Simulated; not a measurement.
Constitutional and geometric isomers with formula H6N2Si2. Gas-phase values, no solvent. One relaxed conformer stands for each flexible species; it need not be the lowest. Strings in code marks are SMILES.

Quantity: electronic energy of isomers of H6N2Si2 relative to `N/[SiH]=N/[SiH3]`, in eV.

A: `[H]/N=[Si](/N)[SiH3]`
B: `[H]/N=[SiH]/N[SiH3]` (N–Si–N–Si torsion 180°)
C: `N[SiH2]N=[SiH2]`

Problem. Order them by electronic energy of isomers of H6N2Si2 relative to `N/[SiH]=N/[SiH3]` (lowest first) at the level frozen-core CCSD(T)/cc-pVTZ // PBE-D3(BJ)/def2-TZVP.

Solution. B (0.365 eV), C (0.380 eV), A (0.83 eV)
